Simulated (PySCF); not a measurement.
Gas-phase reaction: N + 2 C2H3 (vinyl) = CH2NH + 3 CH

Energies from PySCF (xtb for GFN2), thermal terms from the rigid-rotor harmonic-oscillator model, ideal gas at 1 bar. † marks an energy on the PBE0/def2-TZVP geometry and frequencies; other levels use their own. 6-31G* has spherical d functions here. Open shells (unrestricted): N (multiplicity 4), C2H3 (vinyl) (multiplicity 2), CH (multiplicity 2, electronic degeneracy 4); the rest are closed-shell singlets. GFN2 has no spin-polarisation term. Spin-orbit splitting is ignored; it lowers the true energy and changes the entropy of CH. B3LYP is the form with VWN-RPA correlation. CH2NH: computed as isolated molecules; such fragments, hydroxides, amides, oligomers or adducts are transient or little studied in the gas. The harmonic model lacks anharmonicity and excited electronic states, which grow with temperature; levels with a mode under 35 cm⁻¹ are left out. Warning, spin contamination: CH (BLYP/def2-TZVP†, M06-2X/def2-TZVP†, PBE/def2-SVP, PBE/def2-TZVP†, PBE0/def2-QZVP†, PBE0/def2-SVP†, ωB97M-V/def2-TZVP†).

```csv
level,"ΔE electronic, kJ","ΔH°(298 K), kJ","ΔS°(298 K), J/K","ΔG°(800 K), kJ"
B3LYP/6-31G*,850,821,155,695
BLYP/def2-TZVP†,809,782,155,655
GFN2-xTB,663,637,154,512
M06-2X/def2-TZVP†,856,829,155,703
PBE/def2-SVP,904,878,155,753
PBE/def2-TZVP†,881,854,155,728
PBE0/def2-QZVP†,884,857,155,730
PBE0/def2-SVP†,912,885,155,759
ωB97M-V/def2-TZVP†,831,804,155,678
```
ΔH° is lowest at GFN2-xTB and highest at PBE0/def2-SVP†. No reference value is set beside these.
